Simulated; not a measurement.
# MgO (001) on Au(100): work function and capacitance

Wanted: Δφ, ε and EOT of MgO (001) on Au(100).

Calculated with an electronic-structure code; plane-wave DFT, PBE-D3(BJ), built-in PAW, in the first sound run; inputs show where later runs differ.

Most raw output is cut from this account.

**1. Set-up**

The cell holds 4 atoms: 4 Au. Its edges and angles: a = 2.977 Å, b = 2.977 Å, c = 23.968 Å, α = 90.0°, β = 90.0°, γ = 90.0°. Vacuum lies along c.

**2. The bare metal**

The metal alone, strained to the film's lattice, gives the work function from which the change is counted. The dipole correction removes the false field that a one-sided slab makes across the periodic vacuum, so each face gets a flat vacuum level of its own.

File input.yaml:

```yaml
crystal:
  lattice:
    - [2.97691955, 0.0, 0.0]
    - [0.0, 2.97691955, 0.0]
    - [0.0, 0.0, 23.9683443986]
  atoms:
    - { symbol: Au, position: [0.5, 0.5, 0.375495272] }
    - { symbol: Au, position: [0.0, 0.0, 0.458498424] }
    - { symbol: Au, position: [0.5, 0.5, 0.541501576] }
    - { symbol: Au, position: [0.0, 0.0, 0.624504728] }
kpoints:
  mp_grid: { grid: [12, 12, 1] }
hamiltonian:
  xc: pbe
  dispersion: d3bj
scf:
  occupations: { method: fermi_dirac, width: 0.1 }
  convergence: { dr2_threshold: 1.0e-09 }
efield:
  axis: 3
  dipole_correction: true
  ramp_position: 0.97
  ramp_width: 0.06
relax:
  f_tol: 0.01
  max_steps: 90
  constraints: [{ sites: [0, 1] }]
output:
  write_potential: true
  write_density: true
  volumetric_format: npy
```

The run is started by

```sh
> dft run input.yaml --threads 4 --pin off --max-ram 12288MiB --backend cpu --events-out ev --progress --plain --runs-dir out
```

Wall time 21 s (4 threads of Arm Neoverse V1, shared host); peak memory 0.58 GiB; 81 s of CPU time.

Step by step:

| step | energy less that of the first step (eV) | largest force component (eV/Å) |
| --- | --- | --- |
| 1 | 0.0000 | 0.1131 |
| 2 | 0.0000 | 0.0834 |
| 3 | -0.0022 | 0.0033 |

Relaxation step 2 was tried and not accepted.

The run keeps the 8 symmetry operations that it works with, so distortions that break them were not tested.

The atoms that moved most (Å):

| atom | dx | dy | dz | length |
| --- | --- | --- | --- | --- |
| Au4 | 0.000 | 0.000 | -0.042 | 0.042 |
| Au3 | 0.000 | 0.000 | -0.015 | 0.015 |

Final coordinates:

```xyz
4
Lattice="2.9769 0.0000 0.0000 0.0000 2.9769 0.0000 0.0000 0.0000 23.9683" Properties=species:S:1:pos:R:3
Au    1.4885    1.4885    9.0000
Au    0.0000    0.0000   10.9894
Au    1.4885    1.4885   12.9638
Au    0.0000    0.0000   14.9264
```

This step gave:

| Property | Result |
| --- | --- |
| energy at zero smearing | -52598.1138 eV |
| work function, upper face | 4.994 eV |
| dipole along the normal | 5.33e-4 e·Å |

Running mean over 1.989 and then 2.105 Å of the planar mean; the ramp of the sawtooth is left out. The electron's electrostatic potential energy less the Fermi level by z:

z (Å), electron's electrostatic potential energy less the Fermi level (eV) and a bar from the least value:
```
        3       5.00 ##############################
        4       5.00 ##############################
        5       5.00 ##############################
        6       4.89 ##############################
        7       3.38 ##########################
        8      -1.50 ###############
        9      -6.37 ####
       10      -7.91 #
       11      -8.14 
       12      -8.23 
       13      -8.23 
       14      -8.05 
       15      -6.21 #####
       16      -1.10 ################
       17       3.60 ###########################
       18       4.90 ##############################
       19       4.99 ##############################
       20       4.99 ##############################
       21       4.99 ##############################
```

The relaxation took 3 steps and lowered the energy by 0.0022 eV; the largest force on the free atoms ends at 0.0033 eV/Å.

The work function of the upper face is 4.99 eV.

**3. Film on the metal, relaxed, 6 atoms, units 1**

System of this step: 1 unit of MgO (001) on Au(100). The cell holds 6 atoms: 4 Au, 1 Mg and 1 O. Cell: a = 2.977 Å, b = 2.977 Å, c = 26.089 Å, α = 90.0°, β = 90.0°, γ = 90.0°. Regions: metal, 4 atoms (4 Au); film, 2 atoms (1 Mg and 1 O). Vacuum lies along c.

The structure is relaxed first, because levels and dipoles at a surface follow the positions of the outer atoms.

input.yaml, the sections that differ from step 2:

```yaml
crystal:
  lattice:
    - [2.97691955, 0.0, 0.0]
    - [0.0, 2.97691955, 0.0]
    - [0.0, 0.0, 26.0893443986]
  atoms:
    - { symbol: Au, position: [0.5, 0.5, 0.3449684232] }
    - { symbol: Au, position: [0.0, 0.0, 0.4212236216] }
    - { symbol: Au, position: [0.5, 0.5, 0.49747882] }
    - { symbol: Au, position: [0.0, 0.0, 0.5737340184] }
    - { symbol: Mg, position: [0.5, 0.5, 0.6550315768] }
    - { symbol: O, position: [0.0, 0.0, 0.6550315768] }
# kpoints, hamiltonian, scf, efield, relax, output: as in step 2
```

Elapsed: 42 s, on 4 threads; peak memory 0.7 GiB.

Relaxation path:

| step | energy less that of the first step (eV) | largest force component (eV/Å) |
| --- | --- | --- |
| 1 | 0.0000 | 2.9125 |
| 2 | -0.3476 | 1.2052 |
| 3 | -0.4397 | 0.3345 |
| 4 | -0.4594 | 0.1089 |
| 5 | -0.4604 | 0.0045 |

The run keeps the 8 symmetry operations that it works with, so distortions that break them were not tested.

The atoms that moved most (Å):

| atom | dx | dy | dz | length |
| --- | --- | --- | --- | --- |
| O6 | 0.000 | 0.000 | 0.403 | 0.403 |
| Mg5 | 0.000 | 0.000 | 0.249 | 0.249 |
| Au4 | 0.000 | 0.000 | -0.045 | 0.045 |
| Au3 | 0.000 | 0.000 | -0.015 | 0.015 |

Final coordinates:

```xyz
6
Lattice="2.9769 0.0000 0.0000 0.0000 2.9769 0.0000 0.0000 0.0000 26.0893" Properties=species:S:1:pos:R:3
Au    1.4885    1.4885    9.0000
Au    0.0000    0.0000   10.9894
Au    1.4885    1.4885   12.9638
Au    0.0000    0.0000   14.9238
Mg    1.4885    1.4885   17.3382
O     0.0000    0.0000   17.4920
```

Numbers from this step:

```
energy at zero smearing        : -55092.1123 eV
work function, upper face      : 3.695 eV
work function, lower face      : 5.012 eV
dipole along the normal        : 0.06448 e·Å
step between the vacuum levels : -1.317 eV
```

Running mean over 1.989 and then 2.105 Å of the planar mean; the ramp of the sawtooth is left out. Electron's electrostatic potential energy less the Fermi level against z:

z (Å), electron's electrostatic potential energy less the Fermi level (eV) and a bar from the least value:
```
        4       5.01 ##############################
        5       5.00 ##############################
        6       4.90 ##############################
        7       3.38 ##########################
        8      -1.50 ###############
        9      -6.37 ####
       10      -7.92 #
       11      -8.16 
       12      -8.25 
       13      -8.28 
       14      -8.21 
       15      -7.07 ###
       16      -5.75 ######
       17      -6.01 #####
       18      -3.96 ##########
       19       0.97 #####################
       20       3.48 ###########################
       21       3.68 ###########################
       22       3.69 ###########################
       23       3.69 ###########################
```

The relaxation took 5 steps and lowered the energy by 0.46 eV; the largest force on the free atoms ends at 0.0045 eV/Å.

The work function is now 3.69 eV, -1.30 eV from the bare metal.

**4. Single point, 6 atoms, units 1, field 0.1 V/Å**

A sawtooth potential applies the field, turning back in the middle of the vacuum. With the dipole correction the typed value is the field outside the slab. The induced dipole is small, so the SCF threshold is tight.

File input.yaml:

```yaml
crystal:
  lattice:
    - [2.97691955, 0.0, 0.0]
    - [0.0, 2.97691955, 0.0]
    - [0.0, 0.0, 26.0893443986]
  atoms:
    - { symbol: Au, position: [0.5, 0.5, 0.3449684232] }
    - { symbol: Au, position: [0.0, 0.0, 0.4212236216] }
    - { symbol: Au, position: [0.5, 0.5, 0.4968990598] }
    - { symbol: Au, position: [0.0, 0.0, 0.5720280499] }
    - { symbol: Mg, position: [0.5, 0.5, 0.6645686327] }
    - { symbol: O, position: [0.0, 0.0, 0.6704657553] }
kpoints:
  mp_grid: { grid: [12, 12, 1] }
hamiltonian:
  xc: pbe
  dispersion: d3bj
scf:
  occupations: { method: fermi_dirac, width: 0.1 }
  convergence: { dr2_threshold: 1.0e-10 }
efield:
  axis: 3
  dipole_correction: true
  ramp_position: 0.9754
  ramp_width: 0.0606
  amplitude: 0.1
output:
  write_potential: true
  write_density: true
  volumetric_format: npy
```

Wall time 15 s (4 threads); peak memory 0.76 GiB.

This step gave:

- energy at zero smearing: -55092.1213 eV
- dipole along the normal: 0.1179 e·Å

The dipole is 0.118 e·Å.

**5. Atoms held, 6 atoms, units 1, field -0.1 V/Å**

input.yaml: that of step 4 with these lines changed.

```diff
@@ -25,3 +25,3 @@
   ramp_width: 0.0606
-  amplitude: 0.1
+  amplitude: -0.1
 output:
```

Elapsed: 16 s, on 4 threads; peak memory 0.76 GiB; 61 s of CPU time.

This step gave:

```
energy at zero smearing : -55092.1085 eV
dipole along the normal : 0.01106 e·Å
```

The dipole is 0.0111 e·Å.

**6. Response with the atoms held, 6 atoms, units 1**

This step: plane-wave DFT, PBE-D3(BJ), built-in PAW; a film on a metal in a field, atoms held.

The two fields give this film's response with the atoms held: the electronic part.

Numbers from this step:

| Property | Result |
| --- | --- |
| equivalent conductor thickness p/(ε₀AE) | 10.90 Å |
| distance between the outer atoms | 8.492 Å |
| vacuum-equivalent thickness | -0.9774 Å |
| film thickness | 2.568 Å |

Local field over the applied field, running mean. From the potentials at -0.1 and 0.1 V/Å; running mean over 1.989 and then 2.105 Å. Table of local field over applied field by z:

z (Å), local field over applied field and a bar:
```
      4.5      0.996 ##############################
      5.0      0.988 ##############################
      5.5      0.970 #############################
      6.0      0.927 ############################
      6.5      0.843 #########################
      7.0      0.709 #####################
      7.5      0.535 ################
      8.0      0.348 ##########
      8.5      0.188 ######
      9.0      0.080 ##
      9.5      0.025 #
     10.0      0.009 
     10.5      0.010 
     11.0      0.012 
     11.5      0.011 
     12.0      0.010 
     12.5      0.008 
     13.0      0.007 
     13.5      0.006 
     14.0      0.006 
     14.5      0.013 
     15.0      0.028 #
     15.5      0.049 #
     16.0      0.072 ##
     16.5      0.093 ###
     17.0      0.126 ####
     17.5      0.193 ######
     18.0      0.302 #########
     18.5      0.455 ##############
     19.0      0.622 ###################
     19.5      0.769 #######################
     20.0      0.878 ##########################
     20.5      0.943 ############################
     21.0      0.975 #############################
     21.5      0.990 ##############################
     22.0      0.996 ##############################
```

The induced electron density oscillates, so the rows of the table below give means over windows of 1 Å about each position, cut where the curve ends. Its maxima inside the range that stand out by 2 % of the span (Å: e/Å³ per V/Å): 8.0: 0.00417, 9.0: 4.2e-4, 11.0: 2.1e-4, 14.6: 3.2e-4, 15.2: 1.7e-4, 16.7: 9.9e-4, 17.5: 7.5e-4. Its minima: 8.7: 2.2e-4, 9.9: -5.2e-4, 14.2: -9.6e-5, 14.9: -3.4e-4, 15.7: -0.00148, 17.2: -0.00103, 18.4: -0.00373.

Electrons, planar mean, per unit field. Induced electron density against z; means over each step:

| z (Å) | induced electron density (e/Å³ per V/Å) |
| --- | --- |
| 5 | 4.4e-5 |
| 6 | 3.2e-4 |
| 7 | 0.00176 |
| 8 | 0.00329 |
| 9 | 2.0e-4 |
| 10 | -2.5e-4 |
| 11 | 1.1e-4 |
| 12 | -1.7e-5 |
| 13 | 1.3e-6 |
| 14 | 4.4e-5 |
| 15 | -7.4e-5 |
| 16 | -6.4e-4 |
| 17 | 1.7e-4 |
| 18 | -0.00187 |
| 19 | -0.00240 |
| 20 | -5.9e-4 |
| 21 | -1.1e-4 |
| 22 | -2.3e-5 |

By hand: between -0.1 and 0.1 V/Å the dipole changes by 0.1068 e·Å, a slope of 0.5340 e·Å²/V. A perfect conductor of thickness t has p = ε₀AEt, so t = 180.95 × 0.5340 / 8.862 = 10.90 Å (e/ε₀ = 180.95 V·Å, A in Å²).

From the metal's top layer to the film's top atom it is 2.6 Å, gap included. Seen from far outside, the potential is that of a bare conductor whose surface lies 0.98 Å over the top atom: the vacuum-equivalent thickness, -0.98 Å.

**7. Film on the metal, relaxed, 8 atoms, units 2**

This step: plane-wave DFT, PBE-D3(BJ), built-in PAW.

System of this step: 2 units of MgO (001) on Au(100). The cell holds 8 atoms: 4 Au, 2 Mg and 2 O. Its edges and angles: a = 2.977 Å, b = 2.977 Å, c = 28.194 Å, α = 90.0°, β = 90.0°, γ = 90.0°. Regions: metal, 4 atoms (4 Au); film, 4 atoms (2 Mg and 2 O). Vacuum lies along c.

The next thickness, treated alike, to see whether the work function has settled and what the added layers screen.

File input.yaml:

```yaml
crystal:
  lattice:
    - [2.97691955, 0.0, 0.0]
    - [0.0, 2.97691955, 0.0]
    - [0.0, 0.0, 28.1943443986]
  atoms:
    - { symbol: Au, position: [0.5, 0.5, 0.3192129554] }
    - { symbol: Au, position: [0.0, 0.0, 0.3897749129] }
    - { symbol: Au, position: [0.5, 0.5, 0.4603368705] }
    - { symbol: Au, position: [0.0, 0.0, 0.530898828] }
    - { symbol: Mg, position: [0.5, 0.5, 0.6061266812] }
    - { symbol: O, position: [0.0, 0.0, 0.6061266812] }
    - { symbol: Mg, position: [0.0, 0.0, 0.6807870446] }
    - { symbol: O, position: [0.5, 0.5, 0.6807870446] }
kpoints:
  mp_grid: { grid: [12, 12, 1] }
hamiltonian:
  xc: pbe
  dispersion: d3bj
scf:
  occupations: { method: fermi_dirac, width: 0.1 }
  convergence: { dr2_threshold: 1.0e-09 }
efield:
  axis: 3
  dipole_correction: true
  ramp_position: 0.97
  ramp_width: 0.06
relax:
  f_tol: 0.01
  max_steps: 90
  constraints: [{ sites: [0, 1] }]
output:
  dos: { projected: true, e_range: [-8, 6] }
  bader: true
  write_potential: true
  write_density: true
  volumetric_format: npy
  elf: true
```

It took 91 s on 4 threads; peak memory 0.9 GiB; 5.9 min of CPU time.

Relaxation path:

| step | energy less that of the first step (eV) | largest force component (eV/Å) |
| --- | --- | --- |
| 1 | 0.0000 | 2.7605 |
| 2 | -0.3186 | 1.0565 |
| 3 | -0.3463 | 1.1258 |
| 4 | -0.4332 | 0.1284 |
| 5 | -0.4359 | 0.0547 |
| 6 | -0.4370 | 0.0147 |
| 7 | -0.4371 | 0.0022 |

Forces are held to the 8 operations that the run works with; a distortion that breaks them can't arise in this run.

The atoms that moved most (Å):

| atom | dx | dy | dz | length |
| --- | --- | --- | --- | --- |
| O8 | 0.000 | 0.000 | 0.429 | 0.429 |
| O6 | 0.000 | 0.000 | 0.403 | 0.403 |
| Mg7 | 0.000 | 0.000 | 0.388 | 0.388 |
| Mg5 | 0.000 | 0.000 | 0.358 | 0.358 |
| Au4 | 0.000 | 0.000 | -0.051 | 0.051 |
| Au3 | 0.000 | 0.000 | -0.015 | 0.015 |

Numbers from this step:

```
energy at zero smearing        : -57586.7393 eV
work function, upper face      : 3.275 eV
work function, lower face      : 5.011 eV
dipole along the normal        : 0.08502 e·Å
step between the vacuum levels : -1.736 eV
```

The density of states has structure finer than the step of the table below, so its rows give means over 0.5 eV, whole bins alone (the curve runs from -8 to 2 eV). Peaks (eV: height): -5.19: 17.7, -5.02: 20.6, -4.28: 20.1, -4.18: 19.2, -3.58: 17.8, -2.46: 22.5, -1.75: 19.8.

The density of states by energy, zero at the Fermi level; means over each step:

| energy (eV) | density of states (states/eV a cell) |
| --- | --- |
| -7.5 | 0.532 |
| -7.0 | 1.16 |
| -6.5 | 3.24 |
| -6.0 | 7.63 |
| -5.5 | 8.57 |
| -5.0 | 10.6 |
| -4.5 | 10.5 |
| -4.0 | 11.5 |
| -3.5 | 12.1 |
| -3.0 | 12.2 |
| -2.5 | 15.5 |
| -2.0 | 12.2 |
| -1.5 | 3.29 |
| -1.0 | 1.39 |
| -0.5 | 1.36 |
| 0.0 | 1.25 |
| 0.5 | 1.43 |
| 1.0 | 1.27 |
| 1.5 | 1.31 |

Projected DOS per atom over height of the atomic layer and energy from the Fermi level. Layers: Au Au Au Au MgO MgO from below.

Values in states/eV, 22 rows by 6 columns, each cell a mean:
```
0.19 0.23 0.23 0.18 0.05 0.03
0.20 0.22 0.21 0.17 0.04 0.01
0.22 0.23 0.19 0.18 0.04 0.01
0.28 0.24 0.20 0.21 0.05 0.01
0.28 0.22 0.22 0.22 0.04 0.00
0.29 0.27 0.29 0.27 0.05 0.01
0.30 0.28 0.28 0.28 0.05 0.01
0.60 0.40 0.39 0.39 0.07 0.02
2.17 2.31 2.27 2.25 0.35 0.24
3.50 2.35 1.98 2.15 0.61 1.65
3.32 1.72 1.84 2.18 0.87 1.15
3.13 1.52 1.92 2.48 0.66 0.69
2.77 1.47 1.38 2.60 0.58 0.86
2.31 2.65 2.81 2.90 0.57 0.45
1.44 2.24 2.26 2.01 0.37 0.24
1.51 1.93 1.51 1.96 1.00 0.65
1.15 2.12 1.54 1.49 0.75 0.36
0.72 2.10 2.60 1.55 0.43 0.07
0.30 1.16 1.40 0.63 0.03 0.00
0.19 0.53 0.54 0.34 0.02 0.00
0.09 0.23 0.22 0.16 0.01 0.00
0.03 0.13 0.16 0.06 0.00 0.00
```
Columns: height of the atomic layer (Å) from 9 to 19.6 (not evenly spaced); rows upwards: energy from the Fermi level (eV) from -7.95 to 1.95.

Electrostatic potential energy in the ca plane at fractional y = 0.000, with atoms of Au and O and Mg within 0.2 Å of it. With pseudopotentials it is smooth inside the atoms' cores, unlike the true potential.

Ten even steps from '0' (-46 eV) to '9' (9 eV), each cell a mean:
```
98400027999983000389831378500278999999999999
99731268999996313699986899854689999999999999
99987789999998777999999999988899999999999999
99999999999999999999999999999999999999999999
99988899999999888999999999999999999999999999
99854579999997545899998999877889999999999999
98510048999984101589953588621478999999999999
98300027999972000389820178400168999999999999
```
Columns run along c (16.0 Å, from fractional 0.34 to 0.90 of the cell; values clipped at the 3rd and 97th percentile), rows up along a (3.0 Å). Atoms in or near the plane, at fractional coordinates: Au at (0.39, 0.00), Au at (0.53, 0.00), O at (0.62, 0.00), Mg at (0.69, 0.00).

Valence density in the ca plane at fractional y = 0.000, with atoms of Au and O and Mg within 0.2 Å of it. It is the smooth field of the valence electrons, not physical close to the nuclei.

Ten steps, logarithmic in the rise over the least value, from '0' (0 e/Å³) to '9' (24 e/Å³), each cell a mean:
```
12578752100125787521356531378610000000000000
11356532111113565311234321134200000000000000
11123221111111232100111110000000000000000000
11111111111111111100000000000000000000000000
11112211111111121100011100000000000000000000
11245421111112454210123210012100000000000000
11467752100124676421245521267410000000000000
12578863100126887521367641489720000000000000
```
Columns run along c (16.0 Å, from fractional 0.34 to 0.90 of the cell), rows up along a (3.0 Å). Atoms in or near the plane, at fractional coordinates: Au at (0.39, 0.00), Au at (0.53, 0.00), O at (0.62, 0.00), Mg at (0.69, 0.00).

ELF in the ca plane at fractional y = 0.000, with atoms of Au and O and Mg within 0.2 Å of it. It is the smooth field of the valence electrons, not physical close to the nuclei.

Ten even steps from '0' (0.00) to '9' (0.81), each cell a mean:
```
01112357875321124678752389798224440000000000
11112245654221123466542279996102210000000000
12222223432222222234331135652000000000000000
22222222222222222222221011110001110000000000
22222222322222222223321123321000000000000000
12222234543221122345432258984100100000000000
11112356765321123577642289998214430000000000
01112367976321124689752387489233351000000000
```
Columns run along c (16.0 Å, from fractional 0.29 to 0.86 of the cell), rows up along a (3.0 Å). Atoms in or near the plane, at fractional coordinates: Au at (0.39, 0.00), Au at (0.53, 0.00), O at (0.62, 0.00), Mg at (0.69, 0.00).

The relaxation took 7 steps and lowered the energy by 0.44 eV; the largest force on the free atoms ends at 0.0022 eV/Å.

The work function is now 3.27 eV, -1.72 eV from the bare metal.

**8. Single point, 8 atoms, units 2, field 0.1 V/Å**

File input.yaml:

```yaml
crystal:
  lattice:
    - [2.97691955, 0.0, 0.0]
    - [0.0, 2.97691955, 0.0]
    - [0.0, 0.0, 28.1943443986]
  atoms:
    - { symbol: Au, position: [0.5, 0.5, 0.3192129554] }
    - { symbol: Au, position: [0.0, 0.0, 0.3897749129] }
    - { symbol: Au, position: [0.5, 0.5, 0.4598115206] }
    - { symbol: Au, position: [0.0, 0.0, 0.5291013061] }
    - { symbol: Mg, position: [0.5, 0.5, 0.6188147645] }
    - { symbol: O, position: [0.0, 0.0, 0.6204290347] }
    - { symbol: Mg, position: [0.0, 0.0, 0.6945411942] }
    - { symbol: O, position: [0.5, 0.5, 0.6959958662] }
kpoints:
  mp_grid: { grid: [12, 12, 1] }
hamiltonian:
  xc: pbe
  dispersion: d3bj
scf:
  occupations: { method: fermi_dirac, width: 0.1 }
  convergence: { dr2_threshold: 1.0e-10 }
efield:
  axis: 3
  dipole_correction: true
  ramp_position: 0.97
  ramp_width: 0.06
  amplitude: 0.1
output:
  write_potential: true
  write_density: true
  volumetric_format: npy
```

Elapsed: 20 s, on 4 threads; peak memory 0.88 GiB; 78 s of CPU time.

The dipole is 0.146 e·Å.

**9. Atoms held, 8 atoms, units 2, field -0.1 V/Å**

input.yaml: that of step 8 with these lines changed.

```diff
@@ -27,3 +27,3 @@
   ramp_width: 0.06
-  amplitude: 0.1
+  amplitude: -0.1
 output:
```

It took 21 s on 4 threads; peak memory 0.88 GiB; 79 s of CPU time.

The dipole is 0.0242 e·Å.

[end of part 1 of 3]

[Logs are printed without paths, hosts, clocks, repeated set-up lines and the standing remarks that a program may print on its own settings, such as how far it seeks lower states.]

[Hosts, paths, dates, database ids (printed as entryN), source tags and the programs' standing remarks are cut or masked in the printed files.]

[Maps of the electrostatic potential energy from the program leave out the sawtooth potential of an applied field or a dipole correction, so their vacuum need not be flat; planar profiles and work functions include it.]
